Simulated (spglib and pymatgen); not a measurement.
**Rb2LuAgCl6: one structure**

```
Rb2LuAgCl6
1.0
    0.00000     5.33274     5.33274
    5.33274     0.00000     5.33274
    5.33274     5.33274     0.00000
Rb Lu Ag Cl
2 1 1 6
Direct
  0.75000   0.75000   0.75000
  0.25000   0.25000   0.25000
  0.00000   0.00000   0.00000
  0.50000   0.50000   0.50000
  0.75807   0.24193   0.24193
  0.24193   0.75807   0.75807
  0.24193   0.75807   0.24193
  0.75807   0.24193   0.75807
  0.24193   0.24193   0.75807
  0.75807   0.75807   0.24193
```

### Question
Give the reciprocal lattice vectors (with 2π) and the volume of the Brillouin zone.

### Answer
rows in 1/Å:
```
-0.5891   0.5891   0.5891
 0.5891  -0.5891   0.5891
 0.5891   0.5891  -0.5891
```

Zone volume 0.8178 Å⁻³.

### Question
How many irreducible k-points remain of a Γ-centred 6×6×6 mesh, with time reversal?

### Answer
16 of 216.

Structure: Materials Project mp-1111632, relaxed with DFT. Worked out with spglib and pymatgen to 0.01 Å.
